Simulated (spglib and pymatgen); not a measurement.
Space group C2/c (No. 15); a = 6.5957 Å, b = 4.1626 Å, c = 7.3841 Å, α = γ = 90.00°, β = 107.32°

| atom | site | symmetry | x | y | z |
|---|---|---|---|---|---|
| Ca | 4e | 2 | 0.0000 | 0.1745 | 0.2500 |
| C | 8f | 1 | 0.2802 | 0.1405 | 0.0601 |

List the strongest reflections for Ag Kα radiation (λ = 0.560885 Å).

Simulated powder pattern, Ag Kα, λ = 0.560885 Å (kinematic, ideal powder, no thermal factors, no anomalous dispersion; the 30 strongest lines at most, above 1 %, up to 2θ = 30°):

```tsv
2θ (°)	d (Å)	I/Imax (%)	hkl
9.13	3.525	19	(002)
9.26	3.472	16	(110)
9.63	3.340	21	(-1 1 1)
10.22	3.148	9.9	(200)
10.98	2.930	100	(111)
11.50	2.798	64	(-2 0 2)
14.05	2.293	17	(112)
15.25	2.114	32	(-1 1 3)
15.49	2.081	5.7	(020)
15.63	2.063	17	(202)
16.15	1.996	21	(021)
16.59	1.944	31	(-3 1 1)
17.21	1.874	11	(310)+(-3 1 2)
17.80	1.813	11	(113)
18.31	1.762	7.8	(004)
18.40	1.754	9.7	(-2 2 1)
18.96	1.702	11	(311)+(-3 1 3)
19.14	1.687	6.7	(-1 1 4)
19.34	1.670	5.4	(-2 2 2)
20.52	1.574	8.7	(400)
21.25	1.521	11	(-2 2 3)
23.13	1.399	5.7	(-4 0 4)
23.31	1.388	5.7	(-1 1 5)
24.81	1.306	8.9	(-3 1 5)+(313)
24.95	1.298	7.7	(223)
26.18	1.238	7.2	(132)
26.50	1.223	6.1	(-5 1 3)
27.30	1.188	5.2	(421)
28.04	1.157	8.7	(330)+(-3 3 2)
29.29	1.109	5.3	(-1 3 4)
```

The structure is the DFT-relaxed one (GGA, GGA+U or r2SCAN) of Materials Project entry mp-1575. (spglib and pymatgen; tolerance 0.01 Å.)
